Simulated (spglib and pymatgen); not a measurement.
Simulated powder pattern, Fe Kα, λ = 1.93735 Å (kinematic, ideal powder, no thermal factors, no anomalous dispersion; the 14 strongest lines at most, above 1 %, up to 2θ = 90°):

| 2θ (°) | I/Imax (%) |
|---|---|
| 23.77 | 4.5 |
| 35.59 | 9.5 |
| 41.80 | 4.4 |
| 48.65 | 25 |
| 53.68 | 25 |
| 56.04 | 100 |
| 70.26 | 2.4 |
| 72.29 | 3.5 |
| 75.35 | 14 |

Pick the candidate that matches the pattern.
A. AlRu, Pm-3m (No. 221), a = b = c = 2.9825 Å, α = β = γ = 90.00°
B. OsRu3, P6₃/mmc (No. 194), a = b = 5.4304 Å, c = 4.2910 Å, α = β = 90.00°, γ = 120.00°
C. P2Ru, Pnnm (No. 58), a = 5.1101 Å, b = 5.9002 Å, c = 2.8975 Å, α = β = γ = 90.00°
D. Te2Ru, Pnnm (No. 58), a = 5.3309 Å, b = 6.4375 Å, c = 4.0414 Å, α = β = γ = 90.00°

B, OsRu3, P6₃/mmc (No. 194), a = b = 5.4304 Å, c = 4.2910 Å, α = β = 90.00°, γ = 120.00°

Other candidates: Te2Ru, DFT-relaxed, Materials Project mp-267; P2Ru, DFT-relaxed, Materials Project mp-1413; AlRu, DFT-relaxed, Materials Project mp-542569.

Structure: Materials Project mp-974326, relaxed with DFT. (spglib and pymatgen; tolerance 0.01 Å.)
